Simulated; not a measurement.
Space group P-6m2 (No. 187); a = b = 3.5857 Å, c = 3.2846 Å, α = β = 90.00°, γ = 120.00°

```
atom  site  symmetry       x       y       z
----  ----  --------  ------  ------  ------
Mg      1a      -6m2  0.0000  0.0000  0.0000
S       1f      -6m2  0.6667  0.3333  0.5000
```

Do the factor-group analysis of the Γ-point phonons.

Point group -6m2, 2 atoms in the primitive cell, 6 modes. Γ = 2E' + 2A2''. Acoustic: E' + A2''. IR active: E' + A2''. Raman active: E'. Silent: none. (Labels as in phonopy's character tables, standard setting.)

Cell and atoms are relaxed ones (HSE06, not spin-polarised, no dispersion term). The cell is a decorated prototype, which may or may not be a known phase. Analysis: spglib and pymatgen, 0.01 Å.
